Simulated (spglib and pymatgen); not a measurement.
Simulated powder pattern, Cu Kα, λ = 1.54184 Å (kinematic, ideal powder, no thermal factors, no anomalous dispersion; the 14 strongest lines at most, above 1 %, up to 2θ = 90°):

| 2θ (°) | I/Imax (%) |
|---|---|
| 15.93 | 72 |
| 17.03 | 100 |
| 17.34 | 99 |
| 19.87 | 39 |
| 20.85 | 28 |
| 22.99 | 70 |
| 25.37 | 82 |
| 25.72 | 68 |
| 26.89 | 57 |
| 31.85 | 56 |
| 33.28 | 52 |
| 34.06 | 29 |
| 37.93 | 39 |
| 47.93 | 34 |

Which structure gives this pattern?
A. KHCO2, Cmcm (No. 63), a = 5.9312 Å, b = 6.9512 Å, c = 7.0518 Å, α = β = γ = 90.00°
B. K2SbH5O6, P-1 (No. 2), a = 5.3786 Å, b = 6.6846 Å, c = 9.2445 Å, α = 83.87°, β = 75.99°, γ = 84.66°
C. KSb(MoO4)2, P-1 (No. 2), a = 5.1042 Å, b = 7.5581 Å, c = 10.4399 Å, α = 90.51°, β = 100.56°, γ = 107.65°
D. KHCO3, P2₁/c (No. 14), a = 3.6524 Å, b = 5.6065 Å, c = 15.0017 Å, α = γ = 90.00°, β = 103.74°

B, K2SbH5O6, P-1 (No. 2), a = 5.3786 Å, b = 6.6846 Å, c = 9.2445 Å, α = 83.87°, β = 75.99°, γ = 84.66°

Other candidates: KHCO3, DFT-relaxed, Materials Project mp-634431; KHCO2, DFT-relaxed, Materials Project mp-643989; KSb(MoO4)2, DFT-relaxed, Materials Project mp-618807.

Structure: Materials Project mp-1194509, relaxed with DFT. Analysis: spglib and pymatgen, 0.01 Å.
